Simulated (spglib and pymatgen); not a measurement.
## TaP4S6Cl5: one structure

Space group P-1 (No. 2); a = 7.253 Å, b = 11.557 Å, c = 12.224 Å, α = 102.17°, β = 95.85°, γ = 104.02°

```json
[
 {"atom": "Ta", "site": "2i", "symmetry": "1", "x": "0.5167", "y": "0.2642", "z": "0.1482"},
 {"atom": "P", "site": "2i", "symmetry": "1", "x": "0.0444", "y": "0.4245", "z": "0.7131"},
 {"atom": "P", "site": "2i", "symmetry": "1", "x": "0.7482", "y": "0.1739", "z": "0.5527"},
 {"atom": "P", "site": "2i", "symmetry": "1", "x": "0.0562", "y": "0.1994", "z": "0.5038"},
 {"atom": "P", "site": "2i", "symmetry": "1", "x": "0.0527", "y": "0.1355", "z": "0.7636"},
 {"atom": "S", "site": "2i", "symmetry": "1", "x": "0.1112", "y": "0.3324", "z": "0.8354"},
 {"atom": "S", "site": "2i", "symmetry": "1", "x": "0.2362", "y": "0.9241", "z": "0.3196"},
 {"atom": "S", "site": "2i", "symmetry": "1", "x": "0.1830", "y": "0.3915", "z": "0.5714"},
 {"atom": "S", "site": "2i", "symmetry": "1", "x": "0.2467", "y": "0.6441", "z": "0.3609"},
 {"atom": "S", "site": "2i", "symmetry": "1", "x": "0.0951", "y": "0.6017", "z": "0.7858"},
 {"atom": "S", "site": "2i", "symmetry": "1", "x": "0.1907", "y": "0.1172", "z": "0.6186"},
 {"atom": "Cl", "site": "2i", "symmetry": "1", "x": "0.4448", "y": "0.4471", "z": "0.1372"},
 {"atom": "Cl", "site": "2i", "symmetry": "1", "x": "0.2106", "y": "0.1378", "z": "0.0930"},
 {"atom": "Cl", "site": "2i", "symmetry": "1", "x": "0.6725", "y": "0.1148", "z": "0.1779"},
 {"atom": "Cl", "site": "2i", "symmetry": "1", "x": "0.4909", "y": "0.3079", "z": "0.3427"},
 {"atom": "Cl", "site": "2i", "symmetry": "1", "x": "0.4058", "y": "0.7594", "z": "0.0345"}
]
```

Task: Which reflections appear in the electron diffraction pattern down [001]?

Result: one of each Friedel pair, out to 0.38 1/Å (kinematic intensities, thin crystal, no double diffraction; above 0.5 % of the strongest):

```
hkl     g (1/Å)   d (Å)  I (%)
------  -------  ------  -----
010       0.092  10.874    1.1
020       0.184   5.437     40
110       0.191   5.244    1.3
1 -2 0    0.200   4.988     12
120       0.263   3.809     21
1 -3 0    0.274   3.644    0.7
030       0.276   3.625    2.7
2 -1 0    0.278   3.603    2.3
200       0.288   3.473    4.1
2 -2 0    0.297   3.370    0.6
210       0.325   3.075    100
2 -3 0    0.341   2.937    0.8
130       0.344   2.906    7.2
1 -4 0    0.357   2.802     71
040       0.368   2.718     24
220       0.381   2.622     34
```

Structure: Materials Project mp-557016, relaxed with DFT. By spglib and pymatgen, symprec 0.01 Å.
